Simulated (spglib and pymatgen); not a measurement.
Nb₂C: one structure

Nb2C: orthorhombic, a = 11.0356 Å, b = 3.1063 Å, c = 4.9923 Å, α = 90.00°, β = 90.00°, γ = 90.00°.

Question: Give the spacings of the planes (132) and (133) and the angle between them.

Answer: d(132) = 0.953 Å, d(133) = 0.876 Å, angle between normals 9.3°; both lie in the zone [3 -1 0].

Question: Compute d for (3 0 -2) and (0 3 -2) and their interplanar angle.

Answer: d(3 0 -2) = 2.065 Å, d(0 3 -2) = 0.956 Å, angle between normals 71.5°; both lie in the zone [223].

Question: Compute d for (131) and (1 3 -1) and their interplanar angle.

Answer: d(131) = 1.010 Å, d(1 3 -1) = 1.010 Å, angle between normals 23.3°; both lie in the zone [-3 1 0].

The structure is the DFT-relaxed one (GGA, GGA+U or r2SCAN) of Materials Project entry mp-569989. By spglib and pymatgen, symprec 0.01 Å.
